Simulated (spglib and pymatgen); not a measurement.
# NaTaGeO$_{5}$: one structure

```yaml
crystal:
  lattice:
    - [3.50902, -4.49559, 0.00000]
    - [3.50902, 4.49559, 0.00000]
    - [-3.21958, 0.00000, 6.79352]
  atoms:
    - { symbol: Na, position: [0.32410, 0.67590, 0.25000] }
    - { symbol: Na, position: [0.67590, 0.32410, 0.75000] }
    - { symbol: Ta, position: [0.00000, 0.00000, 0.50000] }
    - { symbol: Ta, position: [0.00000, 0.00000, 0.00000] }
    - { symbol: Ge, position: [0.31994, 0.68006, 0.75000] }
    - { symbol: Ge, position: [0.68006, 0.31994, 0.25000] }
    - { symbol: O, position: [0.93657, 0.06343, 0.75000] }
    - { symbol: O, position: [0.06343, 0.93657, 0.25000] }
    - { symbol: O, position: [0.70258, 0.11902, 0.39356] }
    - { symbol: O, position: [0.29742, 0.88098, 0.60644] }
    - { symbol: O, position: [0.88098, 0.29742, 0.10644] }
    - { symbol: O, position: [0.11902, 0.70258, 0.89356] }
    - { symbol: O, position: [0.24540, 0.35986, 0.59502] }
    - { symbol: O, position: [0.75460, 0.64014, 0.40498] }
    - { symbol: O, position: [0.64014, 0.75460, 0.90498] }
    - { symbol: O, position: [0.35986, 0.24540, 0.09502] }
```

Q: Compute the reciprocal basis b1, b2, b3 (a_i·b_j = 2π δ_ij).

A: rows in 1/Å:
```
 0.8953  -0.6988   0.4243
 0.8953   0.6988   0.4243
 0.0000   0.0000   0.9249
```

Zone volume 1.157 Å⁻³.

Q: Reduce the Γ-centred 10×10×8 Monkhorst–Pack mesh by symmetry and time reversal: how many points are left?

A: 227 of 800.

The structure is the DFT-relaxed one (GGA, GGA+U or r2SCAN) of Materials Project entry mp-6066. Worked out with spglib and pymatgen to 0.01 Å.
